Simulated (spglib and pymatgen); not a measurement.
# NiPH$_{6}$NO$_{5}$: one structure

This cell was written in a non-standard basis with a shifted origin.

```cif
data_H12N2Ni2O10P2
_chemical_formula_sum 'H12 N2 Ni2 O10 P2'
_space_group_name_H-M_alt 'P 1'
_space_group_IT_number 1
_cell_length_a 10.39698
_cell_length_b 7.26380
_cell_length_c 11.40858
_cell_angle_alpha 50.454
_cell_angle_beta 155.690
_cell_angle_gamma 113.989
loop_
_space_group_symop_operation_xyz
  'x, y, z'
loop_
_atom_site_label
_atom_site_type_symbol
_atom_site_fract_x
_atom_site_fract_y
_atom_site_fract_z
_atom_site_occupancy
H1 H 0.36611 0.21108 0.19734 1
H2 H 0.38641 0.91148 0.17024 1
H3 H 0.36611 0.89588 0.01254 1
H4 H 0.61981 0.28118 0.67454 1
H5 H 0.61981 0.41298 0.04274 1
H6 H 0.06011 0.20188 0.70654 1
H7 H 0.90101 0.13178 0.32394 1
H8 H 0.06011 0.51708 0.89134 1
H9 H 0.02291 0.49598 0.72224 1
H10 H 0.90101 0.99998 0.95574 1
H11 H 0.38641 0.50148 0.08024 1
H12 H 0.02291 0.91698 0.80124 1
N1 N 0.20841 0.43038 0.97334 1
N2 N 0.20841 0.98258 0.92114 1
Ni1 Ni 0.34341 0.43708 0.60164 1
Ni2 Ni 0.34341 0.97588 0.56284 1
O1 O 0.39991 0.06378 0.75294 1
O2 O 0.08871 0.79178 0.49224 1
O3 O 0.39991 0.79218 0.52454 1
O4 O 0.71001 0.81828 0.58704 1
O5 O 0.63691 0.25808 0.07414 1
O6 O 0.84291 0.62078 0.19594 1
O7 O 0.84291 0.34918 0.96754 1
O8 O 0.63691 0.15488 0.67734 1
O9 O 0.71001 0.59468 0.31064 1
O10 O 0.08871 0.62118 0.16284 1
P1 P 0.76971 0.76638 0.19864 1
P2 P 0.76971 0.64658 0.81844 1
```

Problem. Reduce this cell to its standard setting and name the space group.

Solution. Orthorhombic, point group mm2, Pearson symbol oP28; the primitive cell holds 28 atoms. Sites, in one of the equivalent choices of origin:

Space group Pmn2₁ (No. 31); a = 5.5412 Å, b = 8.7973 Å, c = 4.6966 Å, α = 90.00°, β = 90.00°, γ = 90.00°

```csv
atom,site,symmetry,x,y,z
Ni,2a,m..,0.0000,0.9806,0.0716
H,4b,1,0.1406,0.8159,0.4886
H,2a,m..,0.0000,0.4605,0.7511
H,2a,m..,0.0000,0.4550,0.1146
H,4b,1,0.3470,0.4076,0.4413
P,2a,m..,0.0000,0.1901,0.4979
N,2a,m..,0.5000,0.4739,0.4366
O,2a,m..,0.0000,0.8016,0.3651
O,2a,m..,0.0000,0.1647,0.8169
O,4b,1,0.2215,0.1142,0.3496
O,2a,m..,0.0000,0.3618,0.4382
```

The structure is the DFT-relaxed one (GGA, GGA+U or r2SCAN) of Materials Project entry mp-735535. By spglib and pymatgen, symprec 0.01 Å.
